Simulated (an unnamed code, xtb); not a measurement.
One start relaxed at several levels (xtb for GFN2-xTB, else the unnamed code in def2-TZVP; the unnamed code runs restricted): [C2H6ClSi]+ (intended: bonds 1 Cl–Si, 6 C–H, 2 C–Si), flat 2D drawing taken as the geometry.

```xyz
10

C     -0.3451     1.2602    -1.0426
Si     0.6462    -0.1171    -0.1784
C     -0.1710    -1.1664     1.1848
Cl     2.4546    -0.4452    -0.6772
H     -0.9130     2.0495    -1.5379
H      0.5228     1.4987    -1.6581
H     -1.2137     1.0217    -0.4267
H     -0.6396    -1.7681     1.9665
H      0.7554    -1.7307     1.3057
H     -1.0966    -0.6025     1.0639
```
Charge +1, spin multiplicity 1.

Bonds are judged by distance (1.2 times the sum of covalent radii, 1.32 for bridging hydrogen, 1.5 where pieces are held stiffly; atoms across a flat four-ring of two O, N, S or halogen bridges, and doubly bridged s-block atoms, are not joined).

```
level                                                    first stationary point  lowering from it (kcal/mol)  final structure  point group  Cl–Si bonds (Å)  C–Si bonds (Å)   C–H bonds (Å)  lowest mode (cm⁻¹)  rough cost (core-s, shared machine)
--------  ---------------------------------------------------------------------  ---------------------------  ---------------  -----------  ---------------  --------------  --------------  ------------------  -----------------------------------
GFN2-xTB   very flat minimum (lowest mode 6 cm⁻¹; its symmetry is not resolved)                          0.0       same bonds           C2            1.960           1.878  1.091 to 1.092                   6                                    -
PBE        very flat minimum (lowest mode 5 cm⁻¹; its symmetry is not resolved)                          0.0       same bonds           C1            1.990           1.829  1.098 to 1.106                   5                                  300
PBE0      very flat minimum (lowest mode 15 cm⁻¹; its symmetry is not resolved)                          0.0       same bonds           C2                …               …               …                  15                                  500
```

Task: Estimate the withheld PBE0 entries.

Result: 
- PBE0, Cl–Si bonds (Å): 1.973
- PBE0, C–Si bonds (Å): 1.817
- PBE0, C–H bonds (Å): 1.092 to 1.099

The run left the plane of its flat start without a push: numerical noise or an electronic solution of lower symmetry broke it.
